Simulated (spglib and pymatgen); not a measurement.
## TaVO$_{4}$: a form to analyse

TaVO₄: tetragonal, a = 6.6218 Å, b = 6.6218 Å, c = 6.0691 Å, α = 90.00°, β = 90.00°, γ = 90.00°.

### Question
Give the spacings of the planes (-1 3 -1) and (-1 3 3) and the angle between them.

### Answer
d(-1 3 -1) = 1.979 Å, d(-1 3 3) = 1.455 Å, angle between normals 65.0°; both lie in the zone [310].

### Question
Give the spacings of the planes (232) and (-1 3 1) and the angle between them.

### Answer
d(232) = 1.571 Å, d(-1 3 1) = 1.979 Å, angle between normals 48.3°; both lie in the zone [-3 -4 9].

### Question
Compute d for (021) and (3 2 -2) and their interplanar angle.

### Answer
d(021) = 2.907 Å, d(3 2 -2) = 1.571 Å, angle between normals 80.3°; both lie in the zone [-2 1 -2].

Structure: Materials Project mp-755190, relaxed with DFT. Analysis: spglib and pymatgen, 0.01 Å.
